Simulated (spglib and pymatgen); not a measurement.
Space group Pm-3n (No. 223); a = 6.697 Å, b = 6.697 Å, c = 6.697 Å, α = 90.00°, β = 90.00°, γ = 90.00°

```
atom  site  symmetry       x       y       z
----  ----  --------  ------  ------  ------
Na      2a      m-3.  0.0000  0.0000  0.0000
Na      6c     -4m.2  0.0000  0.5000  0.2500
```

**Question.** Expand the sites to the full conventional cell.

**Answer.** 8 atoms, in fractional coordinates:

| atom | x | y | z |
|---|---|---|---|
| Na | 0.0000 | 0.0000 | 0.0000 |
| Na | 0.5000 | 0.5000 | 0.5000 |
| Na | 0.0000 | 0.5000 | 0.2500 |
| Na | 0.0000 | 0.5000 | 0.7500 |
| Na | 0.2500 | 0.0000 | 0.5000 |
| Na | 0.5000 | 0.2500 | 0.0000 |
| Na | 0.5000 | 0.7500 | 0.0000 |
| Na | 0.7500 | 0.0000 | 0.5000 |

Structure: Materials Project mp-1186040, relaxed with DFT. Analysis: spglib and pymatgen, 0.01 Å.
